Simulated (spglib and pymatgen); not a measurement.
```cif
data_As6K6O18
_chemical_formula_sum 'K6 As6 O18'
_space_group_name_H-M_alt 'P-1'
_space_group_IT_number 2
_space_group_name_Hall '-P 1'
_cell_length_a 7.55984
_cell_length_b 7.56337
_cell_length_c 10.31952
_cell_angle_alpha 85.729
_cell_angle_beta 68.750
_cell_angle_gamma 73.139
loop_
_space_group_symop_operation_xyz
  'x, y, z'
  '-x, -y, -z'
loop_
_atom_site_label
_atom_site_type_symbol
_atom_site_symmetry_multiplicity
_atom_site_Wyckoff_symbol
_atom_site_fract_x
_atom_site_fract_y
_atom_site_fract_z
_atom_site_occupancy
K1 K 2 i 0.09020 0.89500 0.16200 1
K2 K 2 i 0.75400 0.23790 0.50310 1
K3 K 2 i 0.72580 0.54020 0.16490 1
As1 As 2 i 0.52860 0.01900 0.19910 1
As2 As 2 i 0.27120 0.26380 0.47540 1
As3 As 2 i 0.16870 0.35900 0.20520 1
O1 O 2 i 0.59240 0.13910 0.76470 1
O2 O 2 i 0.23550 0.03930 0.89830 1
O3 O 2 i 0.50170 0.12720 0.35620 1
O4 O 2 i 0.41120 0.21210 0.12020 1
O5 O 2 i 0.11480 0.14010 0.54320 1
O6 O 2 i 0.33370 0.38210 0.57090 1
O7 O 2 i 0.19390 0.42760 0.35780 1
O8 O 2 i 0.99990 0.24670 0.24480 1
O9 O 2 i 0.14300 0.54090 0.10820 1
```

**Question.** With the formal charges K +1, As +5, O -2, give the electrostatic site potentials and the Ewald energy per formula unit.

**Answer.** Ewald energy -217.87 eV per KAsO3 (-21021 kJ/mol). Potentials: K (2i at 0.090, 0.895, 0.162) -14.61 V, K (2i at 0.754, 0.238, 0.503) -12.65 V, K (2i at 0.726, 0.540, 0.165) -11.51 V, As (2i at 0.529, 0.019, 0.199) -50.33 V, As (2i at 0.271, 0.264, 0.475) -49.65 V, As (2i at 0.169, 0.359, 0.205) -50.44 V, O (2i at 0.592, 0.139, 0.765) 26.69 V, O (2i at 0.236, 0.039, 0.898) 24.57 V, O (2i at 0.502, 0.127, 0.356) 34.36 V, O (2i at 0.411, 0.212, 0.120) 34.08 V, O (2i at 0.115, 0.140, 0.543) 26.53 V, O (2i at 0.334, 0.382, 0.571) 26.34 V, O (2i at 0.194, 0.428, 0.358) 34.51 V, O (2i at 0.000, 0.247, 0.245) 26.01 V, O (2i at 0.143, 0.541, 0.108) 25.09 V (zero of potential: the cell average). This is the point-charge term alone, without repulsion, polarisation or covalency.

Structure: Materials Project mp-1192552, relaxed with DFT. (spglib and pymatgen; tolerance 0.01 Å.)
